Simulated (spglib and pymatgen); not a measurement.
Simulated powder pattern, Cu Kα, λ = 1.54184 Å (kinematic, ideal powder, no thermal factors, no anomalous dispersion; the 14 strongest lines at most, above 1 %, up to 2θ = 90°):

```tsv
2θ (°)	I/Imax (%)
2.49	100
4.98	65
7.47	8.4
12.46	18
14.97	3.5
31.79	6.0
34.27	2.4
37.85	15
40.91	3.0
46.32	7.8
48.30	2.5
56.64	4.3
70.15	2.3
82.29	2.3
```

### Question
To which candidate does the pattern belong?
A. MoSeS, Amm2 (No. 38), a = 19.3987 Å, b = 3.2490 Å, c = 5.6280 Å, α = β = γ = 90.00°
B. MoSeS, P-3m1 (No. 164), a = b = 3.2502 Å, c = 35.5085 Å, α = β = 90.00°, γ = 120.00°
C. MoSeS, P3m1 (No. 156), a = b = 3.2498 Å, c = 22.1820 Å, α = β = 90.00°, γ = 120.00°

### Answer
B, MoSeS, P-3m1 (No. 164), a = b = 3.2502 Å, c = 35.5085 Å, α = β = 90.00°, γ = 120.00°

Other candidates: MoSeS, DFT-relaxed, Materials Project mp-1018806; MoSeS, DFT-relaxed, Materials Project mp-1023953.

Coordinates from mp-1026916 of the Materials Project (computed, not measured). By spglib and pymatgen, symprec 0.01 Å.
